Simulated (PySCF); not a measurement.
Gas-phase reaction: 6 CHF2 + 2 C3H7 (i-propyl) ⇌ 4 CH3CF3 + C4H8 (isobutene)

Computed with PySCF (xtb for GFN2) and rigid-rotor harmonic-oscillator thermochemistry at 1 bar. † marks an energy on the PBE0/def2-TZVP geometry and frequencies; other levels use their own. MP2 freezes the core. 6-31G* has spherical d functions here. Open shells (unrestricted): CHF2 (multiplicity 2), C3H7 (i-propyl) (multiplicity 2); the rest are closed-shell singlets. GFN2 has no spin-polarisation term. CHF2: computed as isolated molecules; such fragments, hydroxides, amides, oligomers or adducts are transient or little studied in the gas. MP2 isn't extrapolated to the basis-set limit; its ΔH°(298 K) is -1795.2 kJ in def2-SVP and -1785.2 kJ in def2-TZVPP. The harmonic model lacks anharmonicity and excited electronic states, which grow with temperature; levels with a mode under 35 cm⁻¹ are left out. Internal rotation in C3H7 (i-propyl), CH3CF3, C4H8 (isobutene) is treated as a harmonic vibration of one conformer, which makes the entropy rough.

```csv
level,"ΔE electronic, kJ","ΔH°(298 K), kJ","ΔS°(298 K), J/K","ΔG°(2000 K), kJ"
BLYP/def2-TZVP†,-1573,-1523,-689,-193
GFN2-xTB,-1979,-1928,-683,-610
HF/6-31G*,-1430,-1376,-689,-38
HF/def2-TZVP†,-1339,-1288,-689,41
MP2/def2-SVP†,-1845,-1795,-689,-466
PBE0/def2-QZVP†,-1674,-1623,-689,-294
PBE0/def2-SVP†,-1754,-1703,-689,-374
PBE0/def2-TZVP,-1682,-1632,-689,-302
r2SCAN/def2-TZVP†,-1646,-1596,-689,-266
LDA/def2-TZVP†,-1939,-1889,-689,-559
```
ΔH° is lowest at GFN2-xTB and highest at HF/def2-TZVP†. No reference value is set beside these.
